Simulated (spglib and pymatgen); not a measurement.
Space group R-3m, hexagonal axes (No. 166); a = 6.0998 Å, b = 6.0998 Å, c = 14.8971 Å, α = 90.00°, β = 90.00°, γ = 120.00°

| atom | site | symmetry | x | y | z |
|---|---|---|---|---|---|
| Mn | 6c | 3m | 0.0000 | 0.0000 | 0.3754 |
| Cr | 9d | .2/m | 0.5000 | 0.5000 | 0.5000 |
| Fe | 3a | -3m | 0.0000 | 0.0000 | 0.0000 |
| O | 6c | 3m | 0.0000 | 0.0000 | 0.2361 |
| O | 18h | .m | 0.1491 | 0.2982 | 0.0885 |

**Question.** How many optical modes are there at Γ, of which symmetry, and which show in IR and Raman spectra?

**Answer.** Point group -3m, 14 atoms in the primitive cell, 42 modes. Γ = 4A1g + A2g + 5Eg + 2A1u + 7A2u + 9Eu. Acoustic: A2u + Eu. IR active: 6A2u + 8Eu. Raman active: 4A1g + 5Eg. Silent: A2g + 2A1u. (Labels as in phonopy's character tables, standard setting.)

The structure is the DFT-relaxed one (GGA, GGA+U or r2SCAN) of Materials Project entry mp-1222018. By spglib and pymatgen, symprec 0.01 Å.
